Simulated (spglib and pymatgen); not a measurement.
A powder of Pm3Al is hexagonal.

Simulated powder pattern, Fe Kα, λ = 1.93735 Å (kinematic, ideal powder, no thermal factors, no anomalous dispersion; the 18 strongest lines at most, above 1 %, up to 2θ = 90°):

```csv
2θ (°),I/Imax (%)
27.90,30
31.86,8.6
36.95,25
42.61,24
42.85,100
49.57,7.4
54.18,4.2
56.76,2.3
57.65,14
61.18,3.8
66.58,17
67.39,6.1
69.17,2.6
73.66,2.8
78.17,19
78.66,2.6
82.33,20
82.49,15
```

Problem. What lattice and cell parameters give these lines?

Solution. Centring P, a = b = 7.0596 Å, c = 5.3316 Å, α = β = 90.00°, γ = 120.00°. Lines: 27.90° (1 0 -1 1), 31.86° (1 1 -2 0), 36.95° (2 0 -2 0), 42.61° (0002), 42.85° (2 0 -2 1), 49.57° (2 1 -3 0), 54.18° (1 1 -2 2), 56.76° (3 0 -3 0), 57.65° (2 0 -2 2), 61.18° (3 0 -3 1), 66.58° (2 2 -4 0), 67.39° (2 1 -3 2), 69.17° (1 0 -1 3), 73.66° (3 1 -4 1), 78.17° (2 0 -2 3), 78.66° (4 0 -4 0), 82.33° (2 2 -4 2), 82.49° (4 0 -4 1). The structure behind the pattern has space group P6₃/mmc (No. 194); the lines alone need not fix it.

The structure is the DFT-relaxed one (GGA, GGA+U or r2SCAN) of Materials Project entry mp-1186496. By spglib and pymatgen, symprec 0.01 Å.
